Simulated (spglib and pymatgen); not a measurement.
Simulated powder pattern, Co Kα, λ = 1.79026 Å (kinematic, ideal powder, no thermal factors, no anomalous dispersion; the 14 strongest lines at most, above 1 %, up to 2θ = 90°):

```csv
2θ (°),I/Imax (%)
7.43,100
37.78,42
37.82,11
39.13,43
42.80,26
45.06,37
45.77,12
47.55,17
50.27,8.9
64.66,28
66.57,8.1
74.24,7.2
77.41,9.5
82.79,13
```

Q: To which candidate does the pattern belong?
(A) Zr5Sb3C, P6₃/mcm (No. 193), a = b = 8.4012 Å, c = 5.8771 Å, α = β = 90.00°, γ = 120.00°
(B) Zr3V3C, Fd-3m, origin choice 1 (No. 227), a = b = c = 12.2526 Å, α = β = γ = 90.00°
(C) Zr5AlPb3, P6₃/mcm (No. 193), a = b = 8.8223 Å, c = 5.9561 Å, α = β = 90.00°, γ = 120.00°
(D) Zr3Al3C5, P6₃/mmc (No. 194), a = b = 3.3475 Å, c = 27.6224 Å, α = β = 90.00°, γ = 120.00°

A: D, Zr3Al3C5, P6₃/mmc (No. 194), a = b = 3.3475 Å, c = 27.6224 Å, α = β = 90.00°, γ = 120.00°

Other candidates: Zr5Sb3C, DFT-relaxed, Materials Project mp-1105738; Zr3V3C, DFT-relaxed, Materials Project mp-505573; Zr5AlPb3, DFT-relaxed, Materials Project mp-1106219.

Structure: Materials Project mp-570419, relaxed with DFT. Analysis: spglib and pymatgen, 0.01 Å.
